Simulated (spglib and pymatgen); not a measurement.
Total pair distribution g(r) of the ideal crystal, all pairs weighted alike, broadened by a Gaussian of σ = 0.08 Å:

```
r (Å) | g(r)
      2.4 |  0.00
      2.5 |  0.04
      2.6 | ### 0.79
      2.7 | ############# 3.50
      2.8 | ############ 3.37
      2.9 | ### 0.70
      3.0 |  0.03
      3.1 |  0.00
      3.2 |  0.00
      3.3 |  0.00
      3.4 |  0.00
      3.5 |  0.00
      3.6 |  0.01
      3.7 | ## 0.54
      3.8 | ################# 4.54
      3.9 | ############################## 8.23
      4.0 | ############ 3.24
      4.1 | # 0.28
      4.2 |  0.01
      4.3 |  0.00
      4.4 |  0.00
      4.5 |  0.01
      4.6 | # 0.23
      4.7 | ##### 1.35
      4.8 | ###### 1.69
      4.9 | ## 0.44
      5.0 |  0.02
      5.1 |  0.00
      5.2 |  0.00
      5.3 |  0.11
      5.4 | #### 1.17
      5.5 | ######### 2.60
      5.6 | ##### 1.25
      5.7 |  0.13
      5.8 |  0.00
      5.9 |  0.02
      6.0 | ## 0.55
```

To which candidate does the pair distribution belong?
(A) Rb2NaCeI6, Fm-3m (No. 225), a = b = c = 12.5213 Å, α = β = γ = 90.00°
(B) Rb2NaCeCl6, Fm-3m (No. 225), a = b = c = 11.0090 Å, α = β = γ = 90.00°
(C) Rb2NaCeBr6, Fm-3m (No. 225), a = b = c = 11.6071 Å, α = β = γ = 90.00°

B, Rb2NaCeCl6, Fm-3m (No. 225), a = b = c = 11.0090 Å, α = β = γ = 90.00°

Other candidates: Rb2NaCeI6, DFT-relaxed, Materials Project mp-1110771; Rb2NaCeBr6, DFT-relaxed, Materials Project mp-1110742.

The structure is the DFT-relaxed one (GGA, GGA+U or r2SCAN) of Materials Project entry mp-1110704. By spglib and pymatgen, symprec 0.01 Å.
